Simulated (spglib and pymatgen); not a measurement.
**Nd in R-3m**

```cif
data_Nd9
_chemical_formula_sum 'Nd9'
_space_group_name_H-M_alt 'R-3m :H'
_space_group_IT_number 166
_space_group_name_Hall '-R 3 2"'
_cell_length_a 3.72850
_cell_length_b 3.72850
_cell_length_c 26.69010
_cell_angle_alpha 90.000
_cell_angle_beta 90.000
_cell_angle_gamma 120.000
loop_
_atom_site_label
_atom_site_type_symbol
_atom_site_symmetry_multiplicity
_atom_site_Wyckoff_symbol
_atom_site_fract_x
_atom_site_fract_y
_atom_site_fract_z
_atom_site_occupancy
Nd1 Nd 3 a 0.00000 0.00000 0.00000 1
Nd2 Nd 6 c 0.00000 0.00000 0.22252 1
```

### Question
Describe the stacking of atomic layers parallel to (012) and the surface mesh of an ideal cut.

### Answer
Surface mesh 3.728 Å × 9.153 Å, angle 90.0°, area 34.13 Å². The stacking repeats (up to a lateral shift) every 3.138 Å. Layers (atoms within 0.1 Å grouped), per mesh:

```
layer  height (Å)  atoms  gap to next (Å)
-----  ----------  -----  ---------------
1            0.00     Nd             1.40
2            1.40     Nd             0.34
3            1.74     Nd             1.40
```

Coordinates from mp-974788 of the Materials Project (computed, not measured). Worked out with spglib and pymatgen to 0.01 Å.
